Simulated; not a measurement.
**LiSnBr3 (model cell, started as cubic perovskite with Sn in the octahedra): a soft mode frozen in**

Aim: this structure of LiSnBr3 (model cell, started as cubic perovskite with Sn in the octahedra) is to be tested for unstable modes, and one is followed downhill.

Program: an electronic-structure code. Level of theory: DFT PBEsol, scalar-relativistic, plane waves, PAW; PAW set soft_1. Results are calculated unless marked as measured.

The structure was built from a prototype and need not be the compound's stable phase.

In doubt: the program warns that the response may not be converged on this k-mesh (step 2), which bears on dielectric and field responses.

## 1. The structure

Symmetry: Pm-3m, No. 221, cubic system. The conventional cell has a = 5.712 Å, b = 5.712 Å, c = 5.712 Å, α = 90.00°, β = 90.00°, γ = 90.00°. Nearest to Li lie 12 Br at 4.04 Å. Nearest to Sn lie 6 Br at 2.86 Å. Nearest to Br lie 2 Sn at 2.86 Å. Farther neighbours and most contacts between anions are not listed.

## 2. The dispersion

The cell comes from relaxations at this level that are not shown. Stability and thermal properties need the whole zone. Linear response on a 2×2×2 q mesh gives force constants as far as a supercell of that size would.

input.yaml reads:

```yaml
crystal:
  lattice:
    - [5.7117303292, 0.0, 0.0]
    - [0.0, 5.7117303292, 0.0]
    - [0.0, 0.0, 5.7117303292]
  atoms:
    - { symbol: Li, position: [0.0, 0.0, 0.0] }
    - { symbol: Sn, position: [0.5, 0.5, 0.5] }
    - { symbol: Br, position: [0.5, 0.5, 0.0] }
    - { symbol: Br, position: [0.5, 0.0, 0.5] }
    - { symbol: Br, position: [0.0, 0.5, 0.5] }
kpoints:
  mp_grid: { grid: [6, 6, 6] }
hamiltonian:
  xc: pbesol
  pseudopotentials: { kind: paw, paw: { folder: soft_1 }, xc_functional: pbe }
scf:
  occupations: { method: gaussian, width: 0.01 }
output:
  eigenvalues: true
phonons:
  method: dfpt
  qmesh: [2, 2, 2]
  temperatures: { t_max: 1000, t_step: 50 }
  qpath:
    path:
      - [[0.0, 0.0, 0.0], [0.0, 0.5, 0.0], [0.5, 0.5, 0.0], [0.0, 0.0, 0.0], [0.5, 0.5, 0.5], [0.0, 0.5, 0.0]]
      - [[0.5, 0.5, 0.5], [0.5, 0.5, 0.0]]
    npoints: 10
```

Command:

```
dft run input.yaml --threads 4 --pin off --max-ram 16384MiB --backend cpu --events-out ev --progress --plain --runs-dir out
```

Numbers of over 12 decimals in the logs are rounded to 6 here.

What it wrote:

```text
Engine: dft, aarch64-unknown-linux-gnu
Pseudopotentials: kind: paw
Pseudopotential: Li, paw, valence charge 3, recommended cutoff 420 eV (normal), soft_1/Li.paw
Pseudopotential: Sn, paw, valence charge 14, recommended cutoff 420 eV (normal), soft_1/Sn.paw
Pseudopotential: Br, paw, valence charge 7, recommended cutoff 420 eV (normal), soft_1/Br.paw
Functional definition: PBEsol
  exchange = pbesol_x
  correlation = pbesol_c
Crystal: 5 atoms, lattice volume = 186.339 Å³
Basis set: ecut = 420 eV, 3743 PW (Γ), exchange–correlation on 80×80×80 points (8 copies of the dense FFT grid, shifted against one another)
Bands: 24, of which v1, the nominal top of the filled ones, is band 19 counted from 1 (18 counted from 0)
Symmetry: 48 space group operations
k-points: 20 of 216
Non-local potential: Li, projectors of the file, l = 0: 3, l = 1: 2, l = 2: 1
Non-local potential: Sn, projectors of the file, l = 0: 2, l = 1: 2, l = 2: 2, l = 3: 1
Non-local potential: Br, projectors of the file, l = 0: 2, l = 1: 2, l = 2: 2
PAW form: soft (Blöchl's): semilocal exchange-correlation on the pseudo side does not see the compensation charge
PAW frozen core: Sn, regenerated for the run's functional, and the local potential with it (the file was generated under x = pbe(κ = 0.804, μ = 0.219515), c = pbe(β = 0.066725))
PAW frozen core: Br, regenerated for the run's functional, and the local potential with it (the file was generated under x = pbe(κ = 0.804, μ = 0.219515), c = pbe(β = 0.066725))
PAW one-centre angular grid: Li, 110 points (default); XC on 64 Gauss nodes
PAW one-centre angular grid: Sn, 590 points (default); XC on 64 Gauss nodes
PAW one-centre angular grid: Br, 110 points (default); XC on 64 Gauss nodes
Initial density: superposition of atomic densities (chi_scale 0.1, normalization cell), built separately for each of the 2 bonded fragments (scf.initial_density.interfragment_charge_transfer: auto; true builds it for the cell as a whole; a typed value also counts as a typed key of the start: scf.initial_density.chi_scale says what that changes, if anything)
Initial wavefunctions: pseudopotential atomic-orbital guess
Functional: x = pbesol(κ = 0.804, μ = 0.123457), c = pbesol(β = 0.046)
SCF iter   1: F=—  HF=-14366.970054 eV  |F-HF|=—  |Δ(HF+E_count)|=         —  Δρ=2.00e-2  dr2=2.01e0  ethr=3.10e-3  ⟨swp⟩=7.6  Hψ=2666  notcnv=0
preconditioner: auto → LDOS  [insulator: Δε(μ)=0.709 eV  Ē_g=6.717 eV  σ=0.010 eV  W_gap=0.67  n_scr=26 (ndim 8)  ℏωp=12.2 eV  f_vac=0.016  D(μ)=1.43/eV (n_scr^D=6)  ε∞_Penn≈4.3  β→1.0]
SCF iter   2: F=—  HF=-14366.158034 eV  |F-HF|=—  |Δ(HF+E_count)|=   8.12e-1  Δρ=1.14e-2  dr2=1.81e-1  ethr=3.10e-3  ⟨swp⟩=3.1  Hψ=1158  notcnv=0  defer=19
preconditioner: auto → Resta (q_TF=auto, 2.093 Å⁻¹)  ε∞=4.5  [insulator: Δε(μ)=0.134 eV  Ē_g=6.520 eV  σ=0.010 eV  W_gap=1.00  n_scr=26 (ndim 8)  ℏωp=12.2 eV  f_vac=0.221  D(μ)=0.00/eV (n_scr^D=0)  ε∞_Penn≈4.5  β→0.5]
SCF iter   3: F=—  HF=-14366.082191 eV  |F-HF|=—  |Δ(HF+E_count)|=   7.58e-2  Δρ=2.36e-3  dr2=1.41e-2  ethr=4.77e-4  ⟨swp⟩=3.2  Hψ=1131  notcnv=0  defer=19
SCF iter   4: F=—  HF=-14366.087113 eV  |F-HF|=—  |Δ(HF+E_count)|=   4.92e-3  Δρ=8.05e-4  dr2=1.36e-3  ethr=3.72e-5  ⟨swp⟩=2.4  Hψ=732  notcnv=0  defer=19
SCF iter   5: F=—  HF=-14366.088664 eV  |F-HF|=—  |Δ(HF+E_count)|=   1.55e-3  Δρ=1.57e-4  dr2=1.08e-4  ethr=3.57e-6  ⟨swp⟩=2.1  Hψ=757  notcnv=0  defer=19
SCF iter   6: F=—  HF=-14366.088704 eV  |F-HF|=—  |Δ(HF+E_count)|=   3.94e-5  Δρ=5.11e-5  dr2=1.09e-5  ethr=2.85e-7  ⟨swp⟩=3.0  Hψ=894  notcnv=0  defer=19
SCF iter   7: F=—  HF=-14366.088720 eV  |F-HF|=—  |Δ(HF+E_count)|=   1.61e-5  Δρ=1.46e-5  dr2=1.01e-6  ethr=2.88e-8  ⟨swp⟩=2.0  Hψ=677  notcnv=0  defer=19
SCF iter   8: F=—  HF=-14366.088721 eV  |F-HF|=—  |Δ(HF+E_count)|=   1.14e-6  Δρ=3.41e-6  dr2=4.18e-8  ethr=2.65e-9  ⟨swp⟩=2.5  Hψ=769  notcnv=0  defer=19
SCF iter   9: F=—  HF=-14366.088721 eV  |F-HF|=—  |Δ(HF+E_count)|=   1.36e-7  Δρ=4.46e-7  dr2=6.62e-10  ethr=1.10e-10  ⟨swp⟩=2.0  Hψ=716  notcnv=0  defer=19
SCF iter  10: F=-14366.088721 eV  HF=-14366.088721 eV  |F-HF|=5.82e-11  |Δ(HF+E_count)|=   1.40e-9  Δρ=6.13e-8  dr2=7.78e-12  ethr=1.00e-12  ⟨swp⟩=12.4  Hψ=3390  notcnv=0
SCF 1 converged in 10 iterations: F = -14366.088721 eV  dr2 = 7.78e-12
  greatest PAW one-centre occupation: 0.999 electrons in one spin orbital (limit 2), on the Li atom at site 0 (counted from 0), in its partial waves of l = 0
Initial density: read from a saved state, or passed on in memory by an earlier SCF of this step, an earlier step, the calling program or the single point that the run made first
[...]
eigensolver tolerance schedule: the retry pair's looser diagonalisation over-reported the residual by 149098.64 of it (diagonalisation noise at an unbounded share of the residual, at the tolerance the schedule requests for it); recorded, not acted on — ethr = c·dr2/N_el stays at c = 1.0e-1
preconditioner: auto → Resta (q_TF=auto, 2.093 Å⁻¹)  ε∞=4.4  [insulator: Δε(μ)=0.105 eV  Ē_g=6.592 eV  σ=0.010 eV  W_gap=1.00  n_scr=26 (ndim 8)  ℏωp=12.2 eV  f_vac=0.203  D(μ)=0.00/eV (n_scr^D=0)  ε∞_Penn≈4.4]
[...]
SCF 2 converged in 4 iterations: F = -14366.088721 eV  dr2 = 6.28e-12
k-points: 40 of 216 (irreducible under 8 space group operations, time reversal used)
[...]
eigensolver tolerance schedule: the retry pair's looser diagonalisation over-reported the residual by 127073.44 of it (diagonalisation noise at an unbounded share of the residual, at the tolerance the schedule requests for it); recorded, not acted on — ethr = c·dr2/N_el stays at c = 1.0e-1
preconditioner: auto → Resta (q_TF=auto, 2.093 Å⁻¹)  ε∞=4.4  [insulator: Δε(μ)=0.105 eV  Ē_g=6.593 eV  n_scr=26 (ndim 8)  ℏωp=12.2 eV  f_vac=0.203  ε∞_Penn≈4.4]
SCF iter   2: F=—  HF=-14366.088721 eV  |F-HF|=—  |Δ(HF+E_count)|=   1.21e-6  Δρ=3.89e-7  dr2=2.36e-10  ethr=1.18e-12  ⟨swp⟩=4.7  Hψ=2942  notcnv=0  defer=114
SCF iter   3: F=-14366.088721 eV  HF=-14366.088721 eV  |F-HF|=5.64e-11  |Δ(HF+E_count)|=  5.46e-11  Δρ=2.59e-7  dr2=9.37e-11  ethr=1.00e-12  ⟨swp⟩=8.4  Hψ=4109  notcnv=0
SCF 3 converged in 3 iterations: F = -14366.088721 eV  dr2 = 9.37e-11
NSCF: frozen V_eff on 6 k-points
DFPT response loops at Γ: preconditioner auto → none (the input reference at scf.mixing.eps_inf says where Resta's filter doesn't serve); β = 0.50; Broyden in place of MSR1
k-points: 196 of 1728 (irreducible under 8 space group operations, time reversal used)
iter 1 solved again at ethr=5.47e-7 eV; its pass at ethr=3.10e-3 eV (dr2=2.08e-4 eV) is discarded
[...]
NSCF: frozen V_eff on 20 k-points
NSCF: frozen V_eff on 64 k-points
DFPT response loops at q = (0, 0, 0) (fractional): mixed as the last ones told, above
NSCF: frozen V_eff on 128 k-points
DFPT response loops at q = (0, 0, -0.5) (fractional): mixed as the last ones told, above
NSCF: frozen V_eff on 128 k-points
DFPT response loops at q = (0, -0.5, -0.5) (fractional): mixed as the last ones told, above
NSCF: frozen V_eff on 128 k-points
DFPT response loops at q = (-0.5, -0.5, -0.5) (fractional): mixed as the last ones told, above
SCF converged after 10 iterations
Free energy (F): -14366.088721 eV
Harris-Foulkes:  -14366.088721 eV  (|F-HF|=5.82e-11)
Internal energy: -14366.088721 eV  (E = F + TS)
E sigma→0 (E₀):  -14366.088721 eV
Fermi energy:    3.879328 eV
--- Per-component energies (eV) ---
  E_band       = -362.023202
  E_kinetic    = 575.120730
  E_local      = -2872.172427  (includes V_loc(G=0)·N_el)
  E_nonlocal   = 283.481466
  E_hartree    = 1210.947952
  E_xc         = -717.137007
  E_vxc        = -417.219449  (∫ρ·V_xc dr)
  E_paw        = -11123.543568  (= ΣΔE_a)
  E_vpaw       = -353.130063  (= ΣTr[D̂ρ^β])
  E_aug_tail   = 0.000542  (compensation charges beyond the density's cutoff)
  E_ewald      = -1723.348060
  E_core_change = 0.561652  (= ΣΔE_core)
  E_smearing   = -0.000000  (= −TS)
  E_closure    = 0.000000  (closes the sum)
  Σ components = -14366.088721   (vs F -14366.088721, Δ=0.00e0)
--- Band table (eV; the first three rows and the last of 20) ---
  k-point 0: bands = [... 15 lower, 0.2933, 0.3337, 0.3337, 0.3337, 3.9637, 7.9577, 7.9577, 7.9828, ... 1 higher]
  k-point 1: bands = [... 15 lower, 0.2611, 0.3235, 0.3235, 0.3859, 4.1886, 7.1768, 7.6061, 7.6061, ... 1 higher]
  k-point 2: bands = [... 15 lower, 0.1988, 0.3307, 0.3307, 0.9031, 4.7527, 5.9794, 6.3855, 7.3598, ... 1 higher]
  k-point 19: bands = [... 15 lower, 0.8534, 0.8534, 0.8534, 3.8272, 3.9324, 3.9324, 3.9324, 4.7199, ... 1 higher]
--- Phonons (Γ-DFPT): 4 representative perturbations + reference (Σ response iterations 12) ---
  ASR residual: 3.220e-5 → 0.000e0 eV/Å²; symmetrization residual: 1.798e-6 eV/Å²
  ASR residual per site (eV/Å²): 2.36e-5 1.18e-5 3.22e-5 3.22e-5 3.22e-5
  Γ frequencies (cm⁻¹): -163.18 -163.18 -163.18 -29.91 -29.91 -29.91 0.00 0.00 0.00 8.92 8.92 8.92 84.79 84.79 84.79
  Unit cell's response to a homogeneous field, on a k mesh of 12×12×12: 1 representative field direction (Σ response iterations 9)
  ε∞ (high-frequency dielectric tensor):
        9.575383    -0.000000     0.000000
       -0.000000     9.575383     0.000000
        0.000000     0.000000     9.575383
  ε⁰ (static dielectric tensor): not given — the deck does not say what the cell's rigid motions are, and on a molecule in a box or a wire the rigid rotations would enter the sum over the modes at Γ. For a crystal or a slab, whose only rigid motions are the translations, set phonons.rigid_motions: translations.
  Born effective charges Z* (e; rows j = field, columns β = displacement):
    site 0:
         1.39271    0.00000   -0.00000
        -0.00000    1.39271    0.00000
         0.00000    0.00000    1.39271
    site 1:
         5.14921    0.00000    0.00000
        -0.00000    5.14921    0.00000
        -0.00000    0.00000    5.14921
    site 2:
        -0.37612   -0.00000    0.00000
         0.00000   -0.37612    0.00000
        -0.00000    0.00000   -5.78968
    site 3:
        -0.37612    0.00000    0.00000
        -0.00000   -5.78968    0.00000
         0.00000    0.00000   -0.37612
    site 4:
        -5.78968   -0.00000   -0.00000
         0.00000   -0.37612    0.00000
         0.00000    0.00000   -0.37612
  Z* charge neutrality: 4.806e-6 e pre-enforcement
  k-mesh period / interband length: 68.5 Å / 9.40 Å = 7.29 at k = (-0.5000, -0.5000, -0.5000), direct gap 0.108 eV — UNDER 14: by this measure the k-mesh is too coarse for the response
  optical modes at Γ without the LO–TO term, one row a degenerate level:
      ω (cm⁻¹)  modes    IR ((D/Å)²/amu)
       -163.18      3            18.3587
        -29.91      3             0.0000
          8.92      3             4.7349
         84.79      3            40.9896
  optical modes at Γ + LO–TO along q̂ = [1.0000, 0.0000, 0.0000]:
      ω (cm⁻¹)  modes    IR ((D/Å)²/amu)
       -163.18      2            12.2391
       -148.90      1             2.1400
        -29.91      3             0.0000
          8.92      2             3.1566
         25.75      1             0.1408
         84.79      2            27.3264
        166.38      1            19.0802
  optical modes at Γ + LO–TO along q̂ = [0.0000, 1.0000, 0.0000]:
      ω (cm⁻¹)  modes    IR ((D/Å)²/amu)
       -163.18      2            12.2391
       -148.90      1             2.1400
        -29.91      3             0.0000
          8.92      2             3.1566
         25.75      1             0.1408
         84.79      2            27.3264
        166.38      1            19.0802
  optical modes at Γ + LO–TO along q̂ = [0.0000, 0.0000, 1.0000]:
      ω (cm⁻¹)  modes    IR ((D/Å)²/amu)
       -163.18      2            12.2391
       -148.90      1             2.1400
        -29.91      3             0.0000
          8.92      2             3.1566
         25.75      1             0.1408
         84.79      2            27.3264
        166.38      1            19.0802
--- Phonons (arbitrary-q DFPT): 4 irreducible q on the 2×2×2 mesh ---
  q = [0.0000, 0.0000, 0.0000] (star 1, of the zone-centre solve; hermiticity 2.17e-6, symmetrization 6.41e-12): -163.18 -163.18 -163.18 -29.91 -29.91 -29.91 -0.00 0.00 0.00 8.92 8.92 8.92 84.79 84.79 84.79
  q = [0.0000, 0.0000, -0.5000] (star 3, 9 solved perturbations in 504 linear systems a pass and spin channel, the states on 64 of 216 k-point pairs; hermiticity 3.02e-7, symmetrization 2.08e-8): -155.88 -155.88 -28.93 -28.93 -13.46 29.57 30.16 30.16 37.62 37.62 38.84 91.25 91.25 128.90 165.40
  q = [0.0000, -0.5000, -0.5000] (star 3, 9 solved perturbations in 504 linear systems a pass and spin channel, the states on 64 of 216 k-point pairs; hermiticity 4.45e-7, symmetrization 3.17e-9): -147.42 -142.37 -142.37 -49.26 -10.43 -10.43 36.27 43.24 43.24 54.41 93.96 137.48 137.48 148.44 162.93
  q = [-0.5000, -0.5000, -0.5000] (star 1, 4 solved perturbations in 184 linear systems a pass and spin channel, the states on 64 of 216 k-point pairs; hermiticity 1.47e-7, symmetrization 1.38e-8): -160.16 -160.16 -160.16 -49.33 -49.33 -49.33 70.22 70.22 70.22 128.58 128.58 128.58 148.16 148.16 165.90
  sum rule: each row above includes the acoustic sum rule's correction from the zone centre's row sums; it moved no ω² by more than (0.96 cm⁻¹)²
  mesh force constants: q→R imaginary residual 5.86e-18; ASR residual 3.220e-5 → 0.000e0 eV/Å²; symmetrization residual 4.441e-15 eV/Å²
  interpolated dispersion: 63 rows × 15 modes
  density of states and harmonic sums: on the 12×12×12 q-mesh, interpolated from the force constants of a 2×2×2 supercell (with the dipole–dipole term)
  largest difference from the sums on the solved wave vectors: F 5.91e-2 eV, S 6.90e-5 and C_V 1.23e-5 eV/K
  zero-point energy: 0.048960 eV/cell   skipped modes (ω ≤ 0): 495, of them read as no rigid motion or as one in doubt: 492 (5.887e0 modes/cell left out, lowest -163.18 cm⁻¹)   left out of the sums: 3.93e-1 of the cell's modes: C_V's classical limit lies that fraction below 3 k_B per atom; for a crystal, a wire or a layer, F and S can be off by more, and a phonons.interpolated_qmesh denser along its periods is the remedy for the sampling
```

The job ended after 3.2 min (4 threads of Arm Neoverse V2, shared host; peak memory 3.2 GiB).

The column dr2 measures how far the density is from self-consistency, as an energy; F and HF (Harris–Foulkes) agree once it is small.

This step gave:

```
gap on the k-mesh                                       : 0.1052 eV
volume per atom                                         : 37.27 Å³
sum-rule residual before enforcement                    : 3.22e-5 eV/Å²
lowest frequency on the path                            : -163.2 cm⁻¹
point group                                             : m-3m
highest frequency on the path or at a solved wavevector : 168.3 cm⁻¹
highest optical mode at the zone centre (no LO-TO term) : 84.79 cm⁻¹
lowest optical zone-centre mode                         : -163.2 cm⁻¹
lowest mode on the q mesh (acoustic modes at Γ apart)   : -163.2 cm⁻¹
```

Frequencies (cm⁻¹) solved at each irreducible wavevector; negative means imaginary. Frequencies by wavevector, by row:

| q in reciprocal lattice units | star | mode 1 | mode 2 | mode 3 | mode 4 | mode 13 | mode 14 | mode 15 |
| --- | --- | --- | --- | --- | --- | --- | --- | --- |
| 0 0 0 | 1 | -163.2 | -163.2 | -163.2 | -29.9 | 84.8 | 84.8 | 84.8 |
| 0 0 -0.5 | 3 | -155.9 | -155.9 | -28.9 | -28.9 | 91.2 | 128.9 | 165.4 |
| 0 -0.5 -0.5 | 3 | -147.4 | -142.4 | -142.4 | -49.3 | 137.5 | 148.4 | 162.9 |
| -0.5 -0.5 -0.5 | 1 | -160.2 | -160.2 | -160.2 | -49.3 | 148.2 | 148.2 | 165.9 |

Interpolated from a 2×2×2 q mesh, with the LO-TO term (at Γ the limit along the path; where Γ stands inside the path, tables give the limit on arrival). Phonon branches along the path, in cm⁻¹:

| point | branch 1 | branch 2 | branch 3 | branch 4 | branch 12 | branch 13 | branch 14 | branch 15 |
| --- | --- | --- | --- | --- | --- | --- | --- | --- |
| Γ | -163 | -163 | -149 | -30 | 26 | 85 | 85 | 166 |
| halfway | -160 | -160 | -106 | -27 | 88 | 88 | 88 | 168 |
| X | -156 | -156 | -29 | -29 | 91 | 91 | 129 | 165 |
| halfway | -152 | -149 | -105 | -41 | 101 | 127 | 133 | 164 |
| M | -147 | -142 | -142 | -49 | 138 | 138 | 148 | 163 |
| halfway | -156 | -139 | -124 | -37 | 90 | 98 | 115 | 165 |
| Γ | -163 | -163 | -149 | -30 | 26 | 85 | 85 | 166 |
| halfway | -146 | -146 | -134 | -39 | 97 | 117 | 117 | 161 |
| R | -160 | -160 | -160 | -49 | 129 | 148 | 148 | 166 |
| halfway | -153 | -150 | -130 | -43 | 120 | 131 | 132 | 163 |
| X | -156 | -156 | -29 | -29 | 91 | 91 | 129 | 165 |
| jump to R | -160 | -160 | -160 | -49 | 129 | 148 | 148 | 166 |
| halfway | -154 | -151 | -151 | -49 | 133 | 133 | 148 | 164 |
| M | -147 | -142 | -142 | -49 | 138 | 138 | 148 | 163 |

Symmetry leaves 4 wavevectors to solve. The lowest mode among them, the acoustic zeros apart, lies at Γ and is imaginary, 163.2i cm⁻¹, so the energy falls along it.

## 3. The mode frozen in, largest atomic shift 0 Å

The mode followed lies at Γ with frequency 163.2i cm⁻¹ and is 3-fold degenerate, the softest among the wavevectors solved. At small amplitude the distorted cell has space group no. 160 by a symmetry search on the positions. The undistorted cell that holds it gives the zero of energy on the same k mesh.

input.yaml, the sections that differ from step 2:

```yaml
output:
  forces: true
  stress: true
  eigenvalues: true
# crystal, kpoints, hamiltonian, scf: as in step 2
# phonons: removed
```

What it wrote:

```text
[...]
Crystal: 5 atoms, lattice volume = 186.339 Å³
Basis set: ecut = 420 eV, 3743 PW (Γ), exchange–correlation on 80×80×80 points (8 copies of the dense FFT grid, shifted against one another)
Bands: 24, of which v1, the nominal top of the filled ones, is band 19 counted from 1 (18 counted from 0)
Symmetry: 48 space group operations
[...]
k-points: 20 of 216
[...]
k-point 0: bands = [... 15 lower, 0.2934, 0.3338, 0.3338, 0.3338, 3.9638, 7.9582, 7.9582, 7.9828, ... 1 higher]
  k-point 1: bands = [... 15 lower, 0.2612, 0.3236, 0.3236, 0.3859, 4.1888, 7.1770, 7.6061, 7.6061, ... 1 higher]
  k-point 2: bands = [... 15 lower, 0.1989, 0.3307, 0.3307, 0.9032, 4.7528, 5.9794, 6.3857, 7.3598, ... 1 higher]
  k-point 19: bands = [... 15 lower, 0.8535, 0.8535, 0.8535, 3.8273, 3.9325, 3.9325, 3.9325, 4.7199, ... 1 higher]
[key lines of the parts left out:]
SCF converged after 8 iterations
Free energy (F): -14366.088721 eV
Fermi energy:    3.879348 eV
P = ⅓ Tr σ = 0.0013 GPa (0.013 kbar)
```

Wall time 1.4 s (4 threads); peak memory 0.47 GiB; 5.2 s of CPU time.

This step gave:

- pressure: 0.001282 GPa
- energy from the undistorted cell: 0 meV/atom

The run ends at a pressure of 0.00 GPa.

(Continued in part 2 of 3.)

[Logs are printed without paths, hosts, clocks, repeated set-up lines and the standing remarks that a program may print on its own settings, such as how far it seeks lower states.]

[Hosts, paths, dates, database ids (printed as entryN), source tags and the programs' standing remarks are cut or masked in the printed files.]
